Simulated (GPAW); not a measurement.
# Near-edge structure at the O K edge of KPdO3 (Pm-3m)

What does one-electron theory with a core hole give for the O K edge of KPdO3 (Pm-3m)?

Calculated with GPAW 26.7.0; X-ray absorption from dipole matrix elements to empty bands, plane-wave PAW RPBE.

Most raw output is cut from this account.

### 1. Set-up

Symmetry: Pm-3m, No. 221, cubic system. The conventional cell has a = 4.070 Å, b = 4.070 Å, c = 4.070 Å, α = 90.00°, β = 90.00°, γ = 90.00°. Pd has 6 O at 2.04 Å nearest. Nearest to K lie 12 O at 2.88 Å. Nearest to O lie 2 Pd at 2.04 Å and 4 K at 2.88 Å. Farther neighbours and most contacts between anions are not listed.

Coordinates:

```cif
data_structure
_symmetry_space_group_name_H-M 'Pm-3m'
_symmetry_Int_Tables_number 221
_cell_length_a 4.0701
_cell_length_b 4.0701
_cell_length_c 4.0701
_cell_angle_alpha 90.000
_cell_angle_beta 90.000
_cell_angle_gamma 90.000
_cell_volume 67.42
loop_
_atom_site_label
_atom_site_type_symbol
_atom_site_symmetry_multiplicity
_atom_site_Wyckoff_symbol
_atom_site_fract_x
_atom_site_fract_y
_atom_site_fract_z
_atom_site_occupancy
Pd1 Pd 1 b 0.50000 0.50000 0.50000 1
K1 K 1 a 0.00000 0.00000 0.00000 1
O1 O 3 c 0.00000 0.50000 0.50000 1
```

### 2. The field without a hole

A plain self-consistent run shows whether there is a gap, which decides the set-up of the core-hole run.

Input file scf.py:

```python
import numpy as np
from ase import Atoms
from ase.parallel import parprint, paropen
from gpaw import GPAW, PW, FermiDirac, Mixer, MixerDif, setup_paths
from gpaw.test import gen
setup_paths.insert(0, '.')
gen('O', name='nch1s', xcname='RPBE', corehole=(1, 0, 0), write_xml=True)
from gpaw.mpi import world
world.barrier()

atoms = Atoms('PdKO3',
    cell=[[4.070076, 0, 0],
     [0, 4.070076, 0],
     [0, 0, 4.070076]],
    scaled_positions=[[0.5, 0.5, 0.5],
     [0, 0, 0],
     [0, 0.5, 0.5],
     [0.5, 0, 0.5],
     [0.5, 0.5, 0]],
    pbc=True)
atoms.calc = calc = GPAW(legacy_gpaw=True, mode=PW(500, force_complex_dtype=True), xc='RPBE', setups={2: 'nch1s'},
    kpts={'size': (6, 6, 6), 'gamma': True}, occupations=FermiDirac(0.05),
    charge=0, mixer=Mixer(0.1, 5, 50), maxiter=150,
    convergence={'density': 0.0001, 'eigenstates': 1e-6}, txt='scf.txt')
energy = atoms.get_potential_energy() + calc.get_reference_energy()
ef = calc.get_fermi_level()
out = dict(energy=energy, fermi=ef, forces=atoms.get_forces().tolist())
parprint(f'all-electron energy {energy:.4f} eV, Fermi level {ef:.4f} eV')
ev = np.array([[calc.get_eigenvalues(k, s) for k in range(len(calc.get_ibz_k_points()))] for s in range(calc.get_number_of_spins())])
out['homo'], out['lumo'], out['counts'] = ev[ev < ef].max(), ev[ev > ef].min(), sorted(set((ev < ef).sum((0, 2)).tolist()))
out['filled'] = (ev[:, 0] < ef).sum(1).tolist()
import json
with paropen('out.json', 'w') as f:
    json.dump(out, f)
```

Run with:

```sh
$ OMP_NUM_THREADS=1 mpirun -n 4 gpaw python scf.py
```

Wall time 12 s (4 MPI ranks of Intel Xeon Platinum 8488C (Sapphire Rapids), shared host); peak memory 0.2 GiB; 49 s of CPU time.

The mesh shows no gap, so the system is treated as a metal and the core electron is put at the Fermi level (neutral cell).

### 3. Spectrum without a core hole, O atom 3

This cheap baseline ignores the attraction of the hole: it shows the absorber's empty states as they are in the ground state. The data set with a hole of occupation 0 only carries the core orbital.

The absorber has 2 Pd at 2.04 Å (linear, site symmetry 4/mmm).

Input file xas.py:

```python
import numpy as np
from ase import Atoms
from ase.parallel import parprint, paropen
from gpaw import GPAW, PW, FermiDirac, Mixer, MixerDif, setup_paths
from gpaw.test import gen
setup_paths.insert(0, '.')
gen('O', name='nch1s', xcname='RPBE', corehole=(1, 0, 0), write_xml=True)
from gpaw.mpi import world
world.barrier()

atoms = Atoms('PdKO3',
    cell=[[4.070076, 0, 0],
     [0, 4.070076, 0],
     [0, 0, 4.070076]],
    scaled_positions=[[0.5, 0.5, 0.5],
     [0, 0, 0],
     [0, 0.5, 0.5],
     [0.5, 0, 0.5],
     [0.5, 0.5, 0]],
    pbc=True)
atoms.calc = calc = GPAW(legacy_gpaw=True, mode=PW(500, force_complex_dtype=True), xc='RPBE', setups={2: 'nch1s'},
    kpts={'size': (8, 8, 8), 'gamma': True}, occupations=FermiDirac(0.1),
    charge=0, mixer=Mixer(0.1, 5, 50), maxiter=150,
    convergence={'density': 0.0001, 'eigenstates': 1e-6}, txt='scf.txt')
energy = atoms.get_potential_energy() + calc.get_reference_energy()
ef = calc.get_fermi_level()
out = dict(energy=energy, fermi=ef, forces=atoms.get_forces().tolist())
parprint(f'all-electron energy {energy:.4f} eV, Fermi level {ef:.4f} eV')
ev = np.array([[calc.get_eigenvalues(k, s) for k in range(len(calc.get_ibz_k_points()))] for s in range(calc.get_number_of_spins())])
out['homo'], out['lumo'], out['counts'] = ev[ev < ef].max(), ev[ev > ef].min(), sorted(set((ev < ef).sum((0, 2)).tolist()))
out['filled'] = (ev[:, 0] < ef).sum(1).tolist()

from ase.units import Ha
from gpaw.xas import dipole_matrix_elements
nb = int(calc.get_number_of_electrons() / 2) + 48
top, nb = nb, nb + 8 + nb // 12
nscf = calc.fixed_density(kpts={'size': (7, 7, 7), 'gamma': True}, nbands=nb,
    convergence={'bands': top, 'eigenstates': 5e-3}, maxiter=60, txt='nscf.txt')
cell = atoms.cell.array
ops = [cell.T @ U.T @ np.linalg.inv(cell.T) for U in nscf.wfs.kd.symmetry.op_scc]
E = np.arange(-25, 34, 0.1)
fwhm = np.interp(E, [4, 25], [0.9, 3.5])
Y, X, zero, highest = 0, 0, 1e9, 1e9
for spin in range(nscf.get_number_of_spins()):
    wfs = nscf.wfs
    mine = wfs.bd.get_slice()  # this rank's bands
    A = dipole_matrix_elements(wfs.setups[2])
    eps = np.zeros((wfs.kd.nibzkpts, nb))
    d = np.zeros((3, A.shape[1], wfs.kd.nibzkpts, nb), complex)
    for kpt in wfs.kpt_u:
        if kpt.s == spin and 2 in kpt.P_ani:
            eps[kpt.k, mine] = kpt.eps_n * Ha
            d[:, :, kpt.k, mine] = (kpt.weight * wfs.nspins / 2) ** 0.5 * np.inner(A, kpt.P_ani[2])
    world.sum(eps)
    world.sum(d)
    T = np.einsum('amkn,bmkn->abkn', d, d.conj()).real
    T = sum(np.einsum('ai,ijkn,bj->abkn', R, T, R) for R in ops) / len(ops)
    empty = eps > ef
    zero, highest = min(zero, eps[empty].min()), min(highest, eps[:, top - 1].min())
    lines = [(eps, T, empty)] if spin == 0 else lines + [(eps, T, empty)]
for eps, T, empty in lines:
    f = np.einsum('aakn->akn', T).reshape(3, -1)
    x = eps.ravel() - zero
    w = np.interp(x, E, fwhm) / 2.35482
    g = np.exp(-0.5 * ((E[:, None] - x) / w) ** 2) / (w * (2 * np.pi) ** 0.5)
    Y = Y + (f * empty.ravel()) @ g.T
    X = X + (f * ~empty.ravel()) @ g.T
out.update(E=E.round(2).tolist(), xas=Y.tolist(), xes=X.tolist(), zero=zero, valid=highest - zero, nk=len(eps), nb=nb)
for i in range(0, len(E), 10):
    parprint(f'{E[i]:7.2f}', *(f'{v:10.3e}' for v in Y[:, i]))
import json
with paropen('out.json', 'w') as f:
    json.dump(out, f)
```

Run with:

```sh
$ OMP_NUM_THREADS=1 mpirun -n 4 gpaw python xas.py
```

The job ended after 26 s (4 MPI ranks; peak memory 0.28 GiB; 1.7 min of CPU time).

The O K spectrum, O atom 3, no core hole (energy from the lowest empty level; intensity scaled to a mean of 1 over the first 20 eV):

| E (eV) | intensity |
| --- | --- |
| -2.00 | 0.00 |
| -1.25 | 0.01 |
| -0.50 | 1.46 |
| 0.25 | 4.10 |
| 1.00 | 1.45 |
| 1.75 | 1.04 |
| 2.50 | 1.59 |
| 3.25 | 1.47 |
| 4.00 | 0.79 |
| 4.75 | 0.03 |
| 5.50 | 0.00 |
| 6.25 | 0.01 |
| 7.00 | 0.04 |
| 7.75 | 0.15 |
| 8.50 | 0.42 |
| 9.25 | 0.93 |
| 10.00 | 1.36 |
| 10.75 | 1.50 |
| 11.50 | 1.51 |
| 12.25 | 1.32 |
| 13.00 | 1.27 |
| 13.75 | 1.43 |
| 14.50 | 1.56 |
| 15.25 | 1.54 |
| 16.00 | 1.36 |
| 16.75 | 0.99 |
| 17.50 | 0.64 |
| 18.25 | 0.45 |
| 19.00 | 0.41 |
| 19.75 | 0.45 |
| 20.50 | 0.56 |
| 21.25 | 0.72 |
| 22.00 | 0.88 |
| 22.75 | 0.98 |
| 23.50 | 0.96 |
| 24.25 | 0.82 |
| 25.00 | 0.61 |
| 25.75 | 0.43 |
| 26.50 | 0.33 |
| 27.25 | 0.32 |
| 28.00 | 0.38 |
| 28.75 | 0.47 |
| 29.50 | 0.57 |
| 30.25 | 0.66 |
| 31.00 | 0.74 |
| 31.75 | 0.79 |

Main maxima below 24 eV (height): 0.1 eV (4.37), 2.7 eV (1.60), 11.2 eV (1.53), 14.8 eV (1.57) and 23.0 eV (0.98). A K edge sees empty p states; the first features are O p mixed into the empty d states of the Pd neighbours, and the broad ones above probably into the cations' higher empty bands.

The same matrix elements for filled bands give the O K emission of O atom 3 (ground-state approximation; energy from the lowest empty level, largest value 1):

| E (eV) | emission |
| --- | --- |
| -24.00 | 0.00 |
| -23.25 | 0.00 |
| -22.50 | 0.00 |
| -21.75 | 0.00 |
| -21.00 | 0.00 |
| -20.25 | 0.00 |
| -19.50 | 0.00 |
| -18.75 | 0.00 |
| -18.00 | 0.00 |
| -17.25 | 0.00 |
| -16.50 | 0.00 |
| -15.75 | 0.00 |
| -15.00 | 0.00 |
| -14.25 | 0.00 |
| -13.50 | 0.00 |
| -12.75 | 0.00 |
| -12.00 | 0.00 |
| -11.25 | 0.00 |
| -10.50 | 0.00 |
| -9.75 | 0.00 |
| -9.00 | 0.00 |
| -8.25 | 0.00 |
| -7.50 | 0.00 |
| -6.75 | 0.06 |
| -6.00 | 0.15 |
| -5.25 | 0.17 |
| -4.50 | 0.28 |
| -3.75 | 0.28 |
| -3.00 | 0.16 |
| -2.25 | 0.09 |
| -1.50 | 0.52 |
| -0.75 | 0.98 |
| 0.00 | 0.56 |
| 0.75 | 0.03 |
| 1.50 | 0.00 |
| 2.25 | 0.00 |
| 3.00 | 0.00 |

Emission maxima: -4.2 eV (0.33) and -0.6 eV (1.00).

### 4. Supercell without a hole, the energy reference

The photon energy needs a difference of total energies, so the cell and mesh of the coming hole run are first run without a hole.

scf.py, as its differences from that of step 2:

```diff
@@ -10,9 +10,14 @@
 
-atoms = Atoms('PdKO3',
-    cell=[[4.070076, 0, 0],
-     [0, 4.070076, 0],
-     [0, 0, 4.070076]],
-    scaled_positions=[[0.5, 0.5, 0.5],
+atoms = Atoms('Pd2K2O6',
+    cell=[[4.070076, 0, 4.070076],
+     [0, 4.070076, 4.070076],
+     [0, -4.070076, 4.070076]],
+    scaled_positions=[[0.5, 0.25, 0.75],
+     [0.5, 0.75, 0.25],
      [0, 0, 0],
      [0, 0.5, 0.5],
+     [0, 0.5, 0],
+     [0, 0, 0.5],
+     [0.5, 0, 0],
+     [0.5, 0.5, 0.5],
      [0.5, 0, 0.5],
@@ -20,4 +25,4 @@
     pbc=True)
-atoms.calc = calc = GPAW(legacy_gpaw=True, mode=PW(500, force_complex_dtype=True), xc='RPBE', setups={2: 'nch1s'},
-    kpts={'size': (6, 6, 6), 'gamma': True}, occupations=FermiDirac(0.05),
+atoms.calc = calc = GPAW(legacy_gpaw=True, mode=PW(500, force_complex_dtype=True), xc='RPBE', setups={4: 'nch1s'},
+    kpts={'size': (6, 6, 6), 'gamma': True}, occupations=FermiDirac(0.1),
     charge=0, mixer=Mixer(0.1, 5, 50), maxiter=150,
```

Run with:

```sh
$ OMP_NUM_THREADS=1 mpirun -n 4 gpaw python scf.py
```

Wall time 43 s (4 MPI ranks); peak memory 0.29 GiB; 2.8 min of CPU time.

Reference energy: -319541.628 eV with the cores included.

### 5. Spectrum with XCH, O atom 3

The holes are 5.8 Å apart. In GPAW the data set carries the hole's charge, so charge=0 means a charged cell and charge=-1 a neutral one. The excited electron is kept in the cell, where it fills the lowest empty states and screens the hole. After the field has converged, empty bands are computed with the density fixed and the dipole matrix elements are summed.

xas.py, as its differences from that of step 3:

```diff
@@ -6,3 +6,3 @@
 setup_paths.insert(0, '.')
-gen('O', name='nch1s', xcname='RPBE', corehole=(1, 0, 0), write_xml=True)
+gen('O', name='fch1s', xcname='RPBE', corehole=(1, 0, 1), write_xml=True)
 from gpaw.mpi import world
@@ -10,9 +10,14 @@
 
-atoms = Atoms('PdKO3',
-    cell=[[4.070076, 0, 0],
-     [0, 4.070076, 0],
-     [0, 0, 4.070076]],
-    scaled_positions=[[0.5, 0.5, 0.5],
+atoms = Atoms('Pd2K2O6',
+    cell=[[4.070076, 0, 4.070076],
+     [0, 4.070076, 4.070076],
+     [0, -4.070076, 4.070076]],
+    scaled_positions=[[0.5, 0.25, 0.75],
+     [0.5, 0.75, 0.25],
      [0, 0, 0],
      [0, 0.5, 0.5],
+     [0, 0.5, 0],
+     [0, 0, 0.5],
+     [0.5, 0, 0],
+     [0.5, 0.5, 0.5],
      [0.5, 0, 0.5],
@@ -20,5 +25,5 @@
     pbc=True)
-atoms.calc = calc = GPAW(legacy_gpaw=True, mode=PW(500, force_complex_dtype=True), xc='RPBE', setups={2: 'nch1s'},
-    kpts={'size': (8, 8, 8), 'gamma': True}, occupations=FermiDirac(0.1),
-    charge=0, mixer=Mixer(0.1, 5, 50), maxiter=150,
+atoms.calc = calc = GPAW(legacy_gpaw=True, mode=PW(500, force_complex_dtype=True), xc='RPBE', setups={4: 'fch1s'},
+    kpts={'size': (6, 6, 6), 'gamma': True}, occupations=FermiDirac(0.1),
+    charge=-1, mixer=Mixer(0.1, 5, 50), maxiter=150,
     convergence={'density': 0.0001, 'eigenstates': 1e-6}, txt='scf.txt')
@@ -34,3 +39,3 @@
 from gpaw.xas import dipole_matrix_elements
-nb = int(calc.get_number_of_electrons() / 2) + 48
+nb = int(calc.get_number_of_electrons() / 2) + 93
 top, nb = nb, nb + 8 + nb // 12
@@ -40,3 +45,3 @@
 ops = [cell.T @ U.T @ np.linalg.inv(cell.T) for U in nscf.wfs.kd.symmetry.op_scc]
-E = np.arange(-25, 34, 0.1)
+E = np.arange(-6, 34, 0.1)
 fwhm = np.interp(E, [4, 25], [0.9, 3.5])
@@ -46,3 +51,3 @@
     mine = wfs.bd.get_slice()  # this rank's bands
-    A = dipole_matrix_elements(wfs.setups[2])
+    A = dipole_matrix_elements(wfs.setups[4])
     eps = np.zeros((wfs.kd.nibzkpts, nb))
@@ -50,5 +55,5 @@
     for kpt in wfs.kpt_u:
-        if kpt.s == spin and 2 in kpt.P_ani:
+        if kpt.s == spin and 4 in kpt.P_ani:
             eps[kpt.k, mine] = kpt.eps_n * Ha
-            d[:, :, kpt.k, mine] = (kpt.weight * wfs.nspins / 2) ** 0.5 * np.inner(A, kpt.P_ani[2])
+            d[:, :, kpt.k, mine] = (kpt.weight * wfs.nspins / 2) ** 0.5 * np.inner(A, kpt.P_ani[4])
     world.sum(eps)
```

Run with:

```sh
$ OMP_NUM_THREADS=1 mpirun -n 4 gpaw python xas.py
```

Wall time 2.1 min (4 MPI ranks); peak memory 0.56 GiB.

The O K spectrum, O atom 3, excited-electron core hole (neutral cell) (energy from the lowest empty level; intensity scaled to a mean of 1 over the first 20 eV):

| E (eV) | intensity |
| --- | --- |
| -2.0 | 0.00 |
| -1.5 | 0.00 |
| -1.0 | 0.01 |
| -0.5 | 0.20 |
| 0.0 | 0.92 |
| 0.5 | 1.51 |
| 1.0 | 1.14 |
| 1.5 | 0.74 |
| 2.0 | 1.02 |
| 2.5 | 1.21 |
| 3.0 | 1.29 |
| 3.5 | 0.81 |
| 4.0 | 0.18 |
| 4.5 | 0.01 |
| 5.0 | 0.00 |
| 5.5 | 0.00 |
| 6.0 | 0.01 |
| 6.5 | 0.04 |
| 7.0 | 0.11 |
| 7.5 | 0.24 |
| 8.0 | 0.48 |
| 8.5 | 0.91 |
| 9.0 | 1.48 |
| 9.5 | 1.91 |
| 10.0 | 2.04 |
| 10.5 | 1.94 |
| 11.0 | 1.77 |
| 11.5 | 1.61 |
| 12.0 | 1.54 |
| 12.5 | 1.60 |
| 13.0 | 1.75 |
| 13.5 | 1.88 |
| 14.0 | 1.87 |
| 14.5 | 1.74 |
| 15.0 | 1.57 |
| 15.5 | 1.39 |
| 16.0 | 1.17 |
| 16.5 | 0.92 |
| 17.0 | 0.69 |
| 17.5 | 0.53 |
| 18.0 | 0.46 |
| 18.5 | 0.46 |
| 19.0 | 0.50 |
| 19.5 | 0.58 |
| 20.0 | 0.70 |
| 20.5 | 0.83 |
| 21.0 | 0.98 |
| 21.5 | 1.12 |
| 22.0 | 1.23 |
| 22.5 | 1.27 |
| 23.0 | 1.24 |
| 23.5 | 1.13 |
| 24.0 | 0.97 |
| 24.5 | 0.79 |
| 25.0 | 0.63 |
| 25.5 | 0.50 |
| 26.0 | 0.42 |
| 26.5 | 0.40 |
| 27.0 | 0.42 |
| 27.5 | 0.48 |
| 28.0 | 0.57 |
| 28.5 | 0.66 |
| 29.0 | 0.77 |
| 29.5 | 0.88 |
| 30.0 | 0.98 |
| 30.5 | 1.07 |
| 31.0 | 1.16 |
| 31.5 | 1.23 |
| 32.0 | 1.29 |

Main maxima below 24 eV (height): 0.6 eV (1.52), 2.9 eV (1.30), 10.0 eV (2.04), 13.7 eV (1.89) and 22.5 eV (1.27). 

The total-energy difference is 535.92 eV. One term is added: -8.91 eV, since the hole is spin-paired here and a spin-polarised one costs that much less in the free atom (computed apart). The photon energy is then 527.01 eV. The functional leaves an error of a few eV in such absolute values.

### 6. Cell without a hole, the energy reference

The cell changes for the next run, so it gets a reference energy of its own.

scf.py, as its differences from that of step 4:

```diff
@@ -10,14 +10,9 @@
 
-atoms = Atoms('Pd2K2O6',
-    cell=[[4.070076, 0, 4.070076],
-     [0, 4.070076, 4.070076],
-     [0, -4.070076, 4.070076]],
-    scaled_positions=[[0.5, 0.25, 0.75],
-     [0.5, 0.75, 0.25],
+atoms = Atoms('PdKO3',
+    cell=[[4.070076, 0, 0],
+     [0, 4.070076, 0],
+     [0, 0, 4.070076]],
+    scaled_positions=[[0.5, 0.5, 0.5],
      [0, 0, 0],
      [0, 0.5, 0.5],
-     [0, 0.5, 0],
-     [0, 0, 0.5],
-     [0.5, 0, 0],
-     [0.5, 0.5, 0.5],
      [0.5, 0, 0.5],
@@ -25,3 +20,3 @@
     pbc=True)
-atoms.calc = calc = GPAW(legacy_gpaw=True, mode=PW(500, force_complex_dtype=True), xc='RPBE', setups={4: 'nch1s'},
+atoms.calc = calc = GPAW(legacy_gpaw=True, mode=PW(500, force_complex_dtype=True), xc='RPBE', setups={2: 'nch1s'},
     kpts={'size': (6, 6, 6), 'gamma': True}, occupations=FermiDirac(0.1),
```

Run with:

```sh
$ OMP_NUM_THREADS=1 mpirun -n 4 gpaw python scf.py
```

Run time: 11 s. Hardware: 4 MPI ranks; peak memory 0.2 GiB.

(Part 1 of 2 ends here.)

[Logs are printed without paths, hosts, clocks, repeated set-up lines and the standing remarks that a program may print on its own settings, such as how far it seeks lower states.]

[Hosts, paths, dates, database ids (printed as entryN), source tags and the programs' standing remarks are cut or masked in the printed files.]

[Lists of maxima count a maximum above −3 eV only where it reaches 4 % of the highest in the window and stands out from its surroundings by 2 % of it (1.5 % where it reaches 55 %); shoulders and weaker maxima are passed over, and of the rest the first, up to two pre-edge ones and the few strongest are named.]
